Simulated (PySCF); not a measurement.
Gas-phase reaction: 4 CH3CHO (ethanal) ⇌ C4H6 (butadiene) + 2 HCOOH + 2 CH3

Method: PySCF energies (xtb for GFN2) plus ideal-gas RRHO corrections (1 bar). The comparison is the NASA 1993 polynomial table, which mixes measured and estimated data. † marks an energy on the PBE0/def2-TZVP geometry and frequencies; other levels use their own. 6-31G* has spherical d functions here. Open shells (unrestricted): CH3 (multiplicity 2); the rest are closed-shell singlets. GFN2 has no spin-polarisation term. B3LYP is the form with VWN-RPA correlation.

Levels: a) PBE/def2-TZVP†; b) HF/def2-TZVP†; c) B3LYP/6-31G*; d) HF/6-31G*; e) GFN2-xTB.

Problem. Order the levels by the distance of their ΔH°(298 K) from the table for this reaction, closest first.

Solution. a (+6 kJ), c (+39 kJ), d (-67 kJ), b (-105 kJ), e (+143 kJ)

The table gives 311 kJ. The order holds for this reaction alone, and for the 1993 entries, some of which have been revised since.
